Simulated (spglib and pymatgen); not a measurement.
**Sr₃MgTa₂O₉ in P-3m1**

Space group P-3m1 (No. 164); a = 5.7203 Å, b = 5.7203 Å, c = 7.0327 Å, α = 90.00°, β = 90.00°, γ = 120.00°

| atom | site | symmetry | x | y | z |
|---|---|---|---|---|---|
| Sr | 1a | -3m. | 0.0000 | 0.0000 | 0.0000 |
| Sr | 2d | 3m. | 0.6667 | 0.3333 | 0.3263 |
| Mg | 1b | -3m. | 0.0000 | 0.0000 | 0.5000 |
| Ta | 2d | 3m. | 0.3333 | 0.6667 | 0.1811 |
| O | 3e | .2/m. | 0.0000 | 0.5000 | 0.0000 |
| O | 6i | .m. | 0.1685 | 0.3370 | 0.3270 |

Task: Generate every atomic position in the conventional cell.

Result: 15 atoms, in fractional coordinates:

| atom | x | y | z |
|---|---|---|---|
| Sr | 0.0000 | 0.0000 | 0.0000 |
| Sr | 0.3333 | 0.6667 | 0.6737 |
| Sr | 0.6667 | 0.3333 | 0.3263 |
| Mg | 0.0000 | 0.0000 | 0.5000 |
| Ta | 0.3333 | 0.6667 | 0.1811 |
| Ta | 0.6667 | 0.3333 | 0.8189 |
| O | 0.0000 | 0.5000 | 0.0000 |
| O | 0.5000 | 0.0000 | 0.0000 |
| O | 0.5000 | 0.5000 | 0.0000 |
| O | 0.1685 | 0.3370 | 0.3270 |
| O | 0.1685 | 0.8315 | 0.3270 |
| O | 0.3370 | 0.1685 | 0.6730 |
| O | 0.6630 | 0.8315 | 0.3270 |
| O | 0.8315 | 0.1685 | 0.6730 |
| O | 0.8315 | 0.6630 | 0.6730 |

Structure: Materials Project mp-1103508, relaxed with DFT. (spglib and pymatgen; tolerance 0.01 Å.)
